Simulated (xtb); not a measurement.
CH₆O₃Si₂, SMILES [SiH2](C=O)[SiH](O)O. All values are semi-empirical tight-binding results from xtb (GFN2-xTB unless named), good for trends rather than for accurate numbers. The structure is a stationary point at GFN2-xTB. The structure was generated by enumeration, and PubChem lists no compound with its InChIKey, so it may never have been made. Other conformers were not sampled.

- orbital gap: 2.20 eV
- dipole moment: 1.10 D
- zero-point energy: 43.7 kcal/mol
- G − E(el) at 298.15 K (modified RRHO): 22.0 kcal/mol
- static polarisability (D4 model): 82.6 bohr³
- solvation energy, GFN2-xTB/ALPB(water): -6.2 kcal/mol
- solvation energy, GFN2-xTB/ALPB(toluene): -4.0 kcal/mol
